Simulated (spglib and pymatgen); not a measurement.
**Nd(NiBi)$_{2}$ structure problem**

A powder of Nd(NiBi)₂ is tetragonal.

Simulated powder pattern, Cu Kα, λ = 1.54184 Å (kinematic, ideal powder, no thermal factors, no anomalous dispersion; the 18 strongest lines at most, above 1 %, up to 2θ = 90°):

```tsv
2θ (°)	I/Imax (%)
17.38	12
25.82	12
26.19	20
28.34	53
32.23	100
32.53	63
38.45	88
44.84	41
47.12	18
48.66	18
51.22	35
55.51	30
61.26	15
63.48	13
63.66	16
65.65	26
74.02	19
86.96	15
```

### Question
Assign Miller indices and find the cell.

### Answer
Centring P, a = b = 4.6826 Å, c = 10.2073 Å, α = β = γ = 90.00°. Lines: 17.38° (002), 25.82° (102), 26.19° (003), 28.34° (111), 32.23° (112), 32.53° (103), 38.45° (200), 44.84° (114), 47.12° (203), 48.66° (105), 51.22° (213), 55.51° (220), 61.26° (116), 63.48° (311), 63.66° (215), 65.65° (312), 74.02° (314), 86.96° (208). The structure behind the pattern has space group P4/nmm, origin choice 1 (No. 129); the lines alone need not fix it.

Structure: Materials Project mp-976277, relaxed with DFT. Analysis: spglib and pymatgen, 0.01 Å.
